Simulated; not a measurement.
# Sn(1−x)Ge(x)Te (rocksalt type start): ordered cells across the composition range

Aim: how do volume and zone-centre modes change with x in Sn(1−x)Ge(x)Te (rocksalt type start)?

Calculated with an electronic-structure code; DFT PBEsol, scalar-relativistic, plane waves, PAW; PAW set soft_1.

## 1. The starting structure

It takes space group Fm-3m (No. 225, cubic). The conventional cell has a = 6.320 Å, b = 6.320 Å, c = 6.320 Å, α = 90.00°, β = 90.00°, γ = 90.00°. Nearest to Sn lie 6 Te at 3.16 Å. Nearest to Te lie 6 Sn at 3.16 Å. Farther neighbours and most contacts between anions are not listed.

## 2. First relaxation: x = 0

The cell for x = 0 and its atoms are relaxed from a typed start.

Input file input.yaml:

```yaml
crystal:
  lattice:
    - [6.32, 0.0, 0.0]
    - [0.0, 6.32, 0.0]
    - [0.0, 0.0, 6.32]
  atoms:
    - { symbol: Sn, position: [0.0, 0.0, 0.0] }
    - { symbol: Sn, position: [0.5, 0.5, 0.0] }
    - { symbol: Sn, position: [0.5, 0.0, 0.5] }
    - { symbol: Sn, position: [0.0, 0.5, 0.5] }
    - { symbol: Te, position: [0.5, 0.5, 0.5] }
    - { symbol: Te, position: [0.0, 0.0, 0.5] }
    - { symbol: Te, position: [0.0, 0.5, 0.0] }
    - { symbol: Te, position: [0.5, 0.0, 0.0] }
kpoints:
  mp_grid: { grid: [6, 6, 6], shift: [0.5, 0.5, 0.5] }
hamiltonian:
  xc: pbesol
  pseudopotentials: { kind: paw, paw: { folder: soft_1 }, xc_functional: pbe }
scf:
  occupations: { method: gaussian, width: 0.02 }
output:
  forces: true
  stress: true
  eigenvalues: true
relax:
  adjacent_minimum: "off"
  f_tol: 0.004
  max_steps: 80
  cell: { stress_tol: 0.04 }
```

Launch:

```console
$ dft run input.yaml --threads 4 --pin off --max-ram 16384MiB --backend cpu --events-out ev --progress --plain --runs-dir out
```

Numbers of over 12 decimals in the logs are rounded to 6 here.

The log of the run:

```text
Engine: dft, aarch64-unknown-linux-gnu
Pseudopotentials: kind: paw
Pseudopotential: Sn, paw, valence charge 14, recommended cutoff 420 eV (normal), soft_1/Sn.paw
Pseudopotential: Te, paw, valence charge 16, recommended cutoff 420 eV (normal), soft_1/Te.paw
Functional definition: PBEsol
  exchange = pbesol_x
  correlation = pbesol_c
Crystal: 8 atoms, lattice volume = 252.436 Å³
[...]
cell:  # Å, volume = 248.6299 Å³
    - [6.288076, 0, 0]
    - [0, 6.288076, 0]
    - [0, 0, 6.288076]
  atoms:
    - { symbol: Sn, position: [0, 0, 0] }
    - { symbol: Sn, position: [0.5, 0.5, 0] }
    - { symbol: Sn, position: [0.5, 0, 0.5] }
    - { symbol: Sn, position: [0, 0.5, 0.5] }
    - { symbol: Te, position: [0.5, 0.5, 0.5] }
    - { symbol: Te, position: [0, 0, 0.5] }
    - { symbol: Te, position: [0, 0.5, 0] }
    - { symbol: Te, position: [0.5, 0, 0] }
[key lines of the parts left out:]
SCF converged after 5 iterations
Free energy (F): -51408.033442 eV
Fermi energy:    9.621210 eV
P = ⅓ Tr σ = -0.0106 GPa (-0.106 kbar)
```

It took 12 s on 4 threads of Arm Neoverse V2, shared host; peak memory 0.74 GiB.

Relaxation path:

| step | energy less that of the first step (eV) | largest force component (eV/Å) | pressure (GPa) | volume (Å³) |
| --- | --- | --- | --- | --- |
| 1 | 0.0000 | 0.0000 | -0.70 | 252.44 |
| 2 | -0.0066 | 0.0000 | 0.41 | 246.46 |
| 3 | -0.0090 | 0.0000 | -0.01 | 248.63 |
| 4* | -0.0085 | 0.0000 | -0.01 | 248.63 |

Relaxation steps marked * repeat the geometry before them on a plane-wave basis chosen anew for their cell, so energy and pressure can jump there.

Forces are held to the 192 operations that the run works with; a distortion that breaks them can't arise in this run.

| conventional cell, symmetrised | before | after | change |
| --- | --- | --- | --- |
| a (Å) | 6.320 | 6.288 | -0.5 % |
| b (Å) | 6.320 | 6.288 | -0.5 % |
| c (Å) | 6.320 | 6.288 | -0.5 % |
| volume (Å³/atom) | 31.55 | 31.08 | -1.5 % |

Final coordinates:

```cif
data_structure
_symmetry_space_group_name_H-M 'P 1'
_symmetry_Int_Tables_number 1
_cell_length_a 6.2881
_cell_length_b 6.2881
_cell_length_c 6.2881
_cell_angle_alpha 90.000
_cell_angle_beta 90.000
_cell_angle_gamma 90.000
_cell_volume 248.63
loop_
_atom_site_label
_atom_site_type_symbol
_atom_site_fract_x
_atom_site_fract_y
_atom_site_fract_z
_atom_site_occupancy
Sn1 Sn 0.00000 0.00000 0.00000 1
Sn2 Sn 0.50000 0.50000 0.00000 1
Sn3 Sn 0.50000 0.00000 0.50000 1
Sn4 Sn 0.00000 0.50000 0.50000 1
Te5 Te 0.50000 0.50000 0.50000 1
Te6 Te 0.00000 0.00000 0.50000 1
Te7 Te 0.00000 0.50000 0.00000 1
Te8 Te 0.50000 0.00000 0.00000 1
```

This step gave:

| Property | Result |
| --- | --- |
| pressure | -0.01057 GPa |
| gap on the k-mesh | 0.5814 eV |
| volume per atom | 31.08 Å³ |

The relaxation ends at 31.08 Å³/atom.

## 3. A member of the series: x = 0

The relaxation for x = 0 is finished with tight tolerances.

input.yaml, the sections that differ from step 2:

```yaml
crystal:
  lattice:
    - [6.288075956, 0.0, 0.0]
    - [0.0, 6.288075956, 0.0]
    - [0.0, 0.0, 6.288075956]
  atoms:
    - { symbol: Sn, position: [0.0, 0.0, 0.0] }
    - { symbol: Sn, position: [0.5, 0.5, 0.0] }
    - { symbol: Sn, position: [0.5, 0.0, 0.5] }
    - { symbol: Sn, position: [0.0, 0.5, 0.5] }
    - { symbol: Te, position: [0.5, 0.5, 0.5] }
    - { symbol: Te, position: [0.0, 0.0, 0.5] }
    - { symbol: Te, position: [0.0, 0.5, 0.0] }
    - { symbol: Te, position: [0.5, 0.0, 0.0] }
scf:
  occupations: { method: fixed }
relax:
  adjacent_minimum: "off"
  f_tol: 0.001
  max_steps: 60
  cell: { stress_tol: 0.01 }
# kpoints, hamiltonian, output: as in step 2
```

The log of the run:

```text
[...]
Crystal: 8 atoms, lattice volume = 248.630 Å³
Basis set: ecut = 420 eV, 4945 PW (Γ), exchange–correlation on 90×90×90 points (8 copies of the dense FFT grid, shifted against one another)
Bands: 72, of which v1, the nominal top of the filled ones, is band 60 counted from 1 (59 counted from 0)
Symmetry: 192 space group operations
[...]
k-points: 10 of 216
[...]
cell:  # Å, volume = 248.5403 Å³
    - [6.287321, 0, 0]
    - [0, 6.287321, 0]
    - [0, 0, 6.287321]
  atoms:
    - { symbol: Sn, position: [0, 0, 0] }
    - { symbol: Sn, position: [0.5, 0.5, 0] }
    - { symbol: Sn, position: [0.5, 0, 0.5] }
    - { symbol: Sn, position: [0, 0.5, 0.5] }
    - { symbol: Te, position: [0.5, 0.5, 0.5] }
    - { symbol: Te, position: [0, 0, 0.5] }
    - { symbol: Te, position: [0, 0.5, 0] }
    - { symbol: Te, position: [0.5, 0, 0] }
[key lines of the parts left out:]
SCF converged after 7 iterations
Free energy (F): -51408.033454 eV
Fermi energy:    9.336511 eV
P = ⅓ Tr σ = 0.0063 GPa (0.063 kbar)
```

It took 9 s on 4 threads; peak memory 0.73 GiB.

Little changed from the start: no atom moved by 0.005 Å and no cell edge by 0.1 %.

The forces vanish by symmetry.

## 4. Modes of this member: x = 0

The zone-centre modes follow for x = 0. This cell is a multiple of the primitive cell of the parent lattice, whose zone-edge modes fold onto its centre.

input.yaml, the sections that differ from step 3:

```yaml
crystal:
  lattice:
    - [6.2873208249, 0.0, 0.0]
    - [0.0, 6.2873208249, 0.0]
    - [0.0, 0.0, 6.2873208249]
  atoms:
    - { symbol: Sn, position: [0.0, 0.0, 0.0] }
    - { symbol: Sn, position: [0.5, 0.5, 0.0] }
    - { symbol: Sn, position: [0.5, 0.0, 0.5] }
    - { symbol: Sn, position: [0.0, 0.5, 0.5] }
    - { symbol: Te, position: [0.5, 0.5, 0.5] }
    - { symbol: Te, position: [0.0, 0.0, 0.5] }
    - { symbol: Te, position: [0.0, 0.5, 0.0] }
    - { symbol: Te, position: [0.5, 0.0, 0.0] }
output:
  eigenvalues: true
phonons:
  method: dfpt
# kpoints, hamiltonian, scf: as in step 3
# relax: removed
```

The log of the run:

```text
[...]
Crystal: 8 atoms, lattice volume = 248.540 Å³
Basis set: ecut = 420 eV, 4945 PW (Γ), exchange–correlation on 96×96×96 points (8 copies of the dense FFT grid, shifted against one another)
Bands: 72, of which v1, the nominal top of the filled ones, is band 60 counted from 1 (59 counted from 0)
Symmetry: 192 space group operations
k-points: 18 of 216 (irreducible under 8 space group operations, time reversal used)
[...]
SCF iter   1: F=—  HF=-51408.053294 eV  |F-HF|=—  |Δ(HF+E_count)|=         —  Δρ=1.07e-2  dr2=2.79e-1  ethr=3.10e-3  ⟨swp⟩=4.9  Hψ=4160  notcnv=0  defer=147
[...]
SCF iter   9: F=-51408.033454 eV  HF=-51408.033454 eV  |F-HF|=7.28e-12  |Δ(HF+E_count)|=   1.88e-9  Δρ=2.11e-7  dr2=7.36e-11  ethr=1.00e-12  ⟨swp⟩=15.2  Hψ=10434  notcnv=0
SCF 1 converged in 9 iterations: F = -51408.033454 eV  dr2 = 7.36e-11
[...]
DFPT response loops at Γ: preconditioner auto → Resta (q_TF=auto, 2.417 Å⁻¹)  ε∞=10.2 (no band partly filled); β = 1.00, the filter's whole step (`scf.mixing.beta` (0.50) is not read by the response loops at its default; to damp them type it under 1.00, their step now; it binds the ground state too); Broyden in place of MSR1
SCF converged after 9 iterations
Free energy (F): -51408.033454 eV
[...]
Internal energy: -51408.033454 eV  (E = F + TS)
E sigma→0 (E₀):  -51408.033454 eV
Fermi energy:    9.336512 eV
[...]
--- Band table (eV; the first three rows and the last of 18) ---
  k-point 0: bands = [... 56 lower, 6.0634, 7.5121, 7.5121, 7.7628, 11.9409, 11.9409, 11.9409, 12.6573, ... 8 higher]
  k-point 1: bands = [... 56 lower, 7.0394, 7.2441, 7.3229, 8.6127, 11.0489, 12.1206, 12.5174, 12.5174, ... 8 higher]
  k-point 2: bands = [... 56 lower, 6.9217, 8.4234, 8.4234, 8.4591, 10.8248, 10.8708, 10.8708, 12.3937, ... 8 higher]
  k-point 17: bands = [... 56 lower, 8.8060, 8.8060, 8.8060, 9.3338, 10.1088, 10.1571, 10.1571, 10.1894, ... 8 higher]
--- Phonons (Γ-DFPT): 2 representative perturbations + reference, on 18 of 216 k-points (Σ response iterations 7) ---
  k mesh reduced under 8 symmetry operations, with k and −k counted as one. Each operation leaves every solved perturbation unchanged. A smaller set is not used because it would not reduce the number of displacements times k-points to solve
  ASR residual: 2.396e-4 → 0.000e0 eV/Å²; symmetrization residual: 6.452e-5 eV/Å²
  ASR residual per site (eV/Å²): 6.12e-5 6.12e-5 6.12e-5 6.12e-5 2.40e-4 2.40e-4 2.40e-4 2.40e-4
  Γ frequencies (cm⁻¹): 0.00 0.00 0.00 32.49 32.49 32.49 32.49 32.49 32.49 32.79 32.79 32.79 44.47 44.47 44.47 78.57 78.57 78.57 78.57 78.57 78.57 82.10 82.10 82.10
  non-analytic LO–TO correction: not included (Born effective charges unavailable; polar crystals: no LO–TO splitting at Γ)
```

Run time: 33 s. Hardware: 4 threads; peak memory 1.7 GiB.

In the SCF lines HF is the Harris–Foulkes energy and dr2 the Hartree energy of the density residual, in eV; the loop may stop once dr2 is under the threshold and the program's other checks hold. Hψ counts applications of the Hamiltonian.

This step gave:

| Property | Result |
| --- | --- |
| sum-rule residual before enforcement | 2.40e-4 eV/Å² |
| highest mode at the zone centre of this cell (no LO-TO term) | 82.1 cm⁻¹ |
| lowest mode at the zone centre of this cell, translations apart | 32.49 cm⁻¹ |

Without the LO-TO term. Patterns of degenerate modes are one choice out of their space. Modes at Γ, with each element's share of the kinetic energy:

| mode | frequency (cm⁻¹) | Sn % | Te % |
| --- | --- | --- | --- |
| 1 | 0.0 | 48 | 52 |
| 2 | 0.0 | 48 | 52 |
| 3 | 0.0 | 48 | 52 |
| 4 | 32.5 | 75 | 25 |
| 5 | 32.5 | 75 | 25 |
| 6 | 32.5 | 75 | 25 |
| 7 | 32.5 | 75 | 25 |
| 8 | 32.5 | 75 | 25 |
| 9 | 32.5 | 75 | 25 |
| 10 | 32.8 | 52 | 48 |
| 11 | 32.8 | 52 | 48 |
| 12 | 32.8 | 52 | 48 |
| 13 | 44.5 | 86 | 14 |
| 14 | 44.5 | 86 | 14 |
| 15 | 44.5 | 86 | 14 |
| 16 | 78.6 | 25 | 75 |
| 17 | 78.6 | 25 | 75 |
| 18 | 78.6 | 25 | 75 |
| 19 | 78.6 | 25 | 75 |
| 20 | 78.6 | 25 | 75 |
| 21 | 78.6 | 25 | 75 |
| 22 | 82.1 | 14 | 86 |
| 23 | 82.1 | 14 | 86 |
| 24 | 82.1 | 14 | 86 |

Displacements in mode 8 (32.5 cm⁻¹), the largest set to 1:
```
Sn1  0.72  1.00 -0.95
Sn2  0.33  0.47  0.95
Sn3 -0.33 -1.00 -0.04
Sn4 -0.72 -0.47  0.04
Te5 -0.39 -0.55  0.52
Te6 -0.18 -0.26 -0.52
Te7  0.18  0.55  0.02
Te8  0.39  0.26 -0.02
```

Displacements in mode 10 (32.8 cm⁻¹), the largest set to 1:
```
Sn1  0.05  1.00  0.88
Sn2  0.05  1.00  0.88
Sn3  0.05  1.00  0.88
Sn4  0.05  1.00  0.88
Te5 -0.05 -0.93 -0.82
Te6 -0.05 -0.93 -0.82
Te7 -0.05 -0.93 -0.82
Te8 -0.05 -0.93 -0.82
```

Without the field, and with the three translations set apart, the lowest mode of the cell is real, 32.5 cm⁻¹, and the highest lies at 82.1 cm⁻¹.

## 5. First relaxation: x = 0.5

The cell for x = 0.5 and its atoms are relaxed from a typed start.

System of this step: SnGeTe2. The structure is tetragonal, space group P4/mmm (No. 123). The conventional cell has a = 4.356 Å, b = 4.356 Å, c = 6.160 Å, α = 90.00°, β = 90.00°, γ = 90.00°. Nearest to Ge lie 6 Te at 3.08 Å. Sn has 6 Te at 3.08 Å nearest. Nearest to Te lie 4 Sn at 3.08 Å and 2 Ge at 3.08 Å. Nearest to Te lie 4 Ge at 3.08 Å and 2 Sn at 3.08 Å. Farther neighbours and most contacts between anions are not listed.

Input file input.yaml:

```yaml
crystal:
  lattice:
    - [6.16, 0.0, 0.0]
    - [0.0, 6.16, 0.0]
    - [0.0, 0.0, 6.16]
  atoms:
    - { symbol: Ge, position: [0.0, 0.0, 0.0] }
    - { symbol: Ge, position: [0.5, 0.5, 0.0] }
    - { symbol: Sn, position: [0.5, 0.0, 0.5] }
    - { symbol: Sn, position: [0.0, 0.5, 0.5] }
    - { symbol: Te, position: [0.5, 0.5, 0.5] }
    - { symbol: Te, position: [0.0, 0.0, 0.5] }
    - { symbol: Te, position: [0.0, 0.5, 0.0] }
    - { symbol: Te, position: [0.5, 0.0, 0.0] }
kpoints:
  mp_grid: { grid: [6, 6, 6], shift: [0.5, 0.5, 0.5] }
hamiltonian:
  xc: pbesol
  pseudopotentials: { kind: paw, paw: { folder: soft_1 }, xc_functional: pbe }
scf:
  occupations: { method: gaussian, width: 0.02 }
output:
  forces: true
  stress: true
  eigenvalues: true
relax:
  adjacent_minimum: "off"
  f_tol: 0.004
  max_steps: 80
  cell: { stress_tol: 0.04 }
```

The log of the run:

```text
[...]
Crystal: 8 atoms, lattice volume = 233.745 Å³
Basis set: ecut = 420 eV, 4553 PW (Γ), exchange–correlation on 90×90×90 points (8 copies of the dense FFT grid, shifted against one another)
Bands: 72, of which v1, the nominal top of the filled ones, is band 60 counted from 1 (59 counted from 0)
Symmetry: 32 space group operations
[...]
k-points: 18 of 216
[...]
- [6.108235, 0, 0.0]
    - [0, 6.108235, 0.0]
    - [0.0, 0.0, 6.107118]
  atoms:
    - { symbol: Ge, position: [0, 0, 0.0] }
    - { symbol: Ge, position: [0.500000, 0.500000, 0.0] }
    - { symbol: Sn, position: [0.500000, 0, 0.500000] }
    - { symbol: Sn, position: [0, 0.500000, 0.500000] }
    - { symbol: Te, position: [0.500000, 0.500000, 0.500000] }
    - { symbol: Te, position: [0, 0, 0.500000] }
    - { symbol: Te, position: [0, 0.500000, 0.0] }
    - { symbol: Te, position: [0.500000, 0, 0.0] }
[key lines of the parts left out:]
SCF converged after 6 iterations
Free energy (F): -48014.326455 eV
Fermi energy:    9.822960 eV
P = ⅓ Tr σ = -0.0374 GPa (-0.374 kbar)
```

The job ended after 20 s (4 threads; peak memory 0.82 GiB).

Relaxation path:

| step | energy less that of the first step (eV) | largest force component (eV/Å) | pressure (GPa) | volume (Å³) |
| --- | --- | --- | --- | --- |
| 1 | 0.0000 | 0.0000 | -1.26 | 233.74 |
| 2 | -0.0163 | 0.0000 | 0.85 | 224.06 |
| 3 | -0.0252 | 0.0000 | -0.04 | 227.86 |
| 4* | -0.0243 | 0.0000 | -0.04 | 227.86 |

Relaxation steps marked * repeat the geometry before them on a plane-wave basis chosen anew for their cell, so energy and pressure can jump there.

The run keeps the 32 symmetry operations that it works with, so distortions that break them were not tested.

| cell as run | before | after | change |
| --- | --- | --- | --- |
| a (Å) | 6.160 | 6.108 | -0.8 % |
| b (Å) | 6.160 | 6.108 | -0.8 % |
| c (Å) | 6.160 | 6.107 | -0.9 % |
| volume (Å³/atom) | 29.22 | 28.48 | -2.5 % |

The relaxation ends at 28.48 Å³/atom.

The cell shrank by 2.5 % in volume.

## 6. Relaxation of a member: x = 0.5

The relaxation for x = 0.5 is finished with tight tolerances.

input.yaml, the sections that differ from step 5:

```yaml
crystal:
  lattice:
    - [6.1082351155, 0.0, 0.0]
    - [0.0, 6.1082351155, 0.0]
    - [0.0, 0.0, 6.107118122]
  atoms:
    - { symbol: Ge, position: [0.0, 0.0, 0.0] }
    - { symbol: Ge, position: [0.5, 0.5, 0.0] }
    - { symbol: Sn, position: [0.5, 0.0, 0.5] }
    - { symbol: Sn, position: [0.0, 0.5, 0.5] }
    - { symbol: Te, position: [0.5, 0.5, 0.5] }
    - { symbol: Te, position: [0.0, 0.0, 0.5] }
    - { symbol: Te, position: [0.0, 0.5, 0.0] }
    - { symbol: Te, position: [0.5, 0.0, 0.0] }
scf:
  occupations: { method: fixed }
relax:
  adjacent_minimum: "off"
  f_tol: 0.001
  max_steps: 60
  cell: { stress_tol: 0.01 }
# kpoints, hamiltonian, output: as in step 5
```

The log of the run:

```text
[...]
Crystal: 8 atoms, lattice volume = 227.860 Å³
Basis set: ecut = 420 eV, 4457 PW (Γ), exchange–correlation on 90×90×90 points (8 copies of the dense FFT grid, shifted against one another)
Bands: 72, of which v1, the nominal top of the filled ones, is band 60 counted from 1 (59 counted from 0)
Symmetry: 32 space group operations
[...]
k-points: 18 of 216
[...]
cell:  # Å, volume = 227.6923 Å³
    - [6.106749, 0, 0.0]
    - [0, 6.106749, 0.0]
    - [0.0, 0.0, 6.105599]
  atoms:
    - { symbol: Ge, position: [0, 0, 0] }
    - { symbol: Ge, position: [0.5, 0.5, 0] }
    - { symbol: Sn, position: [0.5, 0, 0.5] }
    - { symbol: Sn, position: [0, 0.5, 0.5] }
    - { symbol: Te, position: [0.5, 0.5, 0.5] }
    - { symbol: Te, position: [0, 0, 0.5] }
    - { symbol: Te, position: [0, 0.5, 0] }
    - { symbol: Te, position: [0.5, 0, 0] }
[key lines of the parts left out:]
SCF converged after 8 iterations
Free energy (F): -48014.326487 eV
Fermi energy:    9.647834 eV
P = ⅓ Tr σ = -0.0000 GPa (-0.000 kbar)
```

It took 20 s on 4 threads; peak memory 0.81 GiB; 78 s of CPU time.

Little changed from the start: no atom moved by 0.005 Å and no cell edge by 0.1 %.

The forces vanish by symmetry.

## 7. Modes of this member: x = 0.5

The zone-centre modes follow for x = 0.5. This cell is a multiple of the primitive cell of the parent lattice, whose zone-edge modes fold onto its centre.

input.yaml, the sections that differ from step 6:

```yaml
crystal:
  lattice:
    - [6.1067486874, 0.0, 0.0]
    - [0.0, 6.1067486874, 0.0]
    - [0.0, 0.0, 6.1055987161]
  atoms:
    - { symbol: Ge, position: [0.0, 0.0, 0.0] }
    - { symbol: Ge, position: [0.5, 0.5, 0.0] }
    - { symbol: Sn, position: [0.5, 0.0, 0.5] }
    - { symbol: Sn, position: [0.0, 0.5, 0.5] }
    - { symbol: Te, position: [0.5, 0.5, 0.5] }
    - { symbol: Te, position: [0.0, 0.0, 0.5] }
    - { symbol: Te, position: [0.0, 0.5, 0.0] }
    - { symbol: Te, position: [0.5, 0.0, 0.0] }
output:
  eigenvalues: true
phonons:
  method: dfpt
# kpoints, hamiltonian, scf: as in step 6
# relax: removed
```

The log of the run:

```text
zone centre: on kpoints.mp_grid the ground state, and the responses unless they are solved on pairs of k-points, stand on 27 of the mesh's 216 k-points, reduced under 8 symmetry operations, with k and −k counted as one. Each operation leaves every solved displacement unchanged or reverses it
[...]
Crystal: 8 atoms, lattice volume = 227.692 Å³
[...]
k-point 1: bands = [... 56 lower, 7.2829, 7.4322, 7.5168, 8.9044, 11.0884, 12.3467, 12.4778, 12.8509, ... 8 higher]
  k-point 2: bands = [... 56 lower, 7.0557, 8.3696, 8.5784, 8.8492, 10.6921, 11.0546, 11.3687, 12.7076, ... 8 higher]
  k-point 26: bands = [... 56 lower, 8.4255, 8.6218, 9.1965, 9.6478, 10.0510, 10.1038, 10.1527, 10.2440, ... 8 higher]
[...]
ASR residual: 7.342e-5 → 0.000e0 eV/Å²; symmetrization residual: 3.823e-5 eV/Å²
[...]
[key lines of the parts left out:]
SCF converged after 11 iterations
Free energy (F): -48014.326487 eV
Fermi energy:    9.647834 eV
```

Wall time 2.1 min (4 threads); peak memory 1.8 GiB; 8.2 min of CPU time.

Without the LO-TO term. Patterns of degenerate modes are one choice out of their space. The modes at Γ (shares of kinetic energy by element, %) (negative means imaginary):

| mode | frequency (cm⁻¹) | Ge % | Sn % | Te % |
| --- | --- | --- | --- | --- |
| 1 | -81.7 | 61 | 2 | 37 |
| 2 | -79.4 | 66 | 1 | 32 |
| 3 | -79.4 | 66 | 1 | 32 |
| 4 | -56.4 | 87 | 0 | 13 |
| 5 | -56.4 | 87 | 0 | 13 |
| 6 | -32.1 | 96 | 0 | 4 |
| 7 | 0.0 | 16 | 27 | 57 |
| 8 | 0.0 | 16 | 27 | 57 |
| 9 | 0.0 | 16 | 27 | 57 |
| 10 | 33.3 | 0 | 71 | 29 |
| 11 | 37.8 | 17 | 39 | 44 |
| 12 | 37.8 | 17 | 39 | 44 |
| 13 | 38.1 | 0 | 62 | 38 |
| 14 | 38.1 | 0 | 62 | 38 |
| 15 | 49.2 | 23 | 46 | 31 |
| 16 | 50.5 | 4 | 0 | 96 |
| 17 | 62.1 | 13 | 6 | 81 |
| 18 | 62.1 | 13 | 6 | 81 |
| 19 | 100.9 | 1 | 33 | 66 |
| 20 | 100.9 | 1 | 33 | 66 |
| 21 | 104.7 | 0 | 25 | 75 |
| 22 | 112.5 | 0 | 29 | 71 |
| 23 | 114.8 | 0 | 32 | 68 |
| 24 | 114.8 | 0 | 32 | 68 |

Displacements in mode 1 (-81.7 cm⁻¹), the largest set to 1:
```
Ge1  0.00  0.00  1.00
Ge2  0.00  0.00  1.00
Sn3  0.00  0.00  0.15
Sn4  0.00  0.00  0.15
Te5  0.00  0.00 -0.57
Te6  0.00  0.00 -0.57
Te7  0.00  0.00 -0.14
Te8  0.00  0.00 -0.14
```

Displacements in mode 20 (100.9 cm⁻¹), the largest set to 1:
```
Ge1  0.15  0.00  0.00
Ge2  0.15  0.00  0.00
Sn3 -0.78  0.00  0.00
Sn4 -0.78  0.00  0.00
Te5  1.00  0.00  0.00
Te6  1.00  0.00  0.00
Te7 -0.36  0.00  0.00
Te8 -0.36  0.00  0.00
```

Without the field, and with the three translations set apart, the lowest mode of the cell is imaginary, 81.7i cm⁻¹, so the energy falls along it, and the highest lies at 114.8 cm⁻¹.

Between step 4 and this run (SnGeTe2 and x 0.5) the value for the highest mode at the zone centre of this cell (no LO-TO term) moves from 82.1 cm⁻¹ to 115 cm⁻¹ (+40 %).

[end of part 1 of 2]

[Logs are printed without paths, hosts, clocks, repeated set-up lines and the standing remarks that a program may print on its own settings, such as how far it seeks lower states.]

[Hosts, paths, dates, database ids (printed as entryN), source tags and the programs' standing remarks are cut or masked in the printed files.]
